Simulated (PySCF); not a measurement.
Gas-phase reaction: 2 (CH₃)₃Si + 4 CH₃ → 2 (CH₃)₃SiH + C₄H₁₀ (n-butane)

Method: PySCF energies plus ideal-gas RRHO corrections (1 bar). † marks an energy on the PBE0/def2-TZVP geometry and frequencies; other levels use their own. Open shells (unrestricted): (CH₃)₃Si (multiplicity 2), CH₃ (multiplicity 2); the rest are closed-shell singlets. B3LYP is the form with VWN-RPA correlation. (CH₃)₃Si: computed as isolated molecules; such fragments, hydroxides, amides, oligomers or adducts are transient or little studied in the gas.

PBE0/def2-TZVP gives ΔH°(298 K) = -1020 kJ.

### Question
What do B3LYP/def2-TZVP†, ωB97M-V/def2-TZVP†, r2SCAN/def2-TZVP† give?

### Answer
B3LYP/def2-TZVP†: -987 kJ; ωB97M-V/def2-TZVP†: -1087 kJ; r2SCAN/def2-TZVP†: -963 kJ. For scale, ΔH°(298 K) is -1020 kJ at this level, -1087 kJ at ωB97M-V/def2-TZVP†, and runs from -1407 to -717 kJ over the 18 levels computed († marks an energy on the PBE0/def2-TZVP geometry).
